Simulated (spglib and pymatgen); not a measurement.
# La₃(BN₂)₂ in Immm

```cif
data_B4La6N8
_chemical_formula_sum 'La6 B4 N8'
_space_group_name_H-M_alt 'Immm'
_space_group_IT_number 71
_space_group_name_Hall '-I 2 2'
_cell_length_a 3.62935
_cell_length_b 6.41342
_cell_length_c 10.99966
_cell_angle_alpha 90.000
_cell_angle_beta 90.000
_cell_angle_gamma 90.000
loop_
_space_group_symop_operation_xyz
  'x, y, z'
  '-x, -y, -z'
  '-x, -y, z'
  'x, y, -z'
  'x, -y, -z'
  '-x, y, z'
  '-x, y, -z'
  'x, -y, z'
  'x+1/2, y+1/2, z+1/2'
  '-x+1/2, -y+1/2, -z+1/2'
  '-x+1/2, -y+1/2, z+1/2'
  'x+1/2, y+1/2, -z+1/2'
  'x+1/2, -y+1/2, -z+1/2'
  '-x+1/2, y+1/2, z+1/2'
  '-x+1/2, y+1/2, -z+1/2'
  'x+1/2, -y+1/2, z+1/2'
loop_
_atom_site_label
_atom_site_type_symbol
_atom_site_symmetry_multiplicity
_atom_site_Wyckoff_symbol
_atom_site_fract_x
_atom_site_fract_y
_atom_site_fract_z
_atom_site_occupancy
La1 La 4 j 0.00000 0.50000 0.20083 1
La2 La 2 a 0.00000 0.00000 0.00000 1
B1 B 4 h 0.00000 0.14172 0.50000 1
N1 N 8 l 0.00000 0.25444 0.38273 1
```

Question: How many optical modes are there at Γ, of which symmetry, and which show in IR and Raman spectra?

Answer: Point group mmm, 9 atoms in the primitive cell, 27 modes. Γ = 4Ag + 2B1g + 2B2g + 4B3g + Au + 5B1u + 5B2u + 4B3u. Acoustic: B1u + B2u + B3u. IR active: 4B1u + 4B2u + 3B3u. Raman active: 4Ag + 2B1g + 2B2g + 4B3g. Silent: Au. (Labels as in phonopy's character tables, standard setting.)

The structure is the DFT-relaxed one (GGA, GGA+U or r2SCAN) of Materials Project entry mp-569935. Analysis: spglib and pymatgen, 0.01 Å.
